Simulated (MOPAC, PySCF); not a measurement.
Ligand exchange on a metal centre used in film growth or etching (W Cl-CH3). All species are isolated molecules in the gas phase. One relaxed conformer stands for each flexible species; it need not be the lowest.

Quantity: redistribution energy (mixed species minus the weighted end members), in eV. Semi-empirical values (MOPAC) are differences of heats of formation.

Level 1: BP86/6-31G* (LANL2DZ on W) // PBE-D3(BJ)/def2-SVP (PySCF)
Level 2: PBE/6-31G* (LANL2DZ on W) // PBE-D3(BJ)/def2-SVP (PySCF)
Level 3: HF/6-31G* (LANL2DZ on W) // PBE-D3(BJ)/def2-SVP (PySCF)
Level 4: PM6 // PBE-D3(BJ)/def2-SVP (MOPAC)

```tsv
species	level 1	level 2	level 3	level 4
5 of 6 Cl replaced by CH3: [W(Cl)(CH3)5]	-0.358	-0.358	-0.83	-0.043
3 of 6 Cl replaced by CH3: [W(Cl)3(CH3)3]	-0.400	-0.401	-1.35	0.310
1 of 6 Cl replaced by CH3: [W(Cl)5(CH3)]	-0.021	-0.018	-0.54	-0.102
2 of 6 Cl replaced by CH3: [W(Cl)4(CH3)2]	-0.254	-0.254	-1.20	0.138
4 of 6 Cl replaced by CH3: [W(Cl)2(CH3)4]	-0.398	-0.397	-1.31	-0.371
```
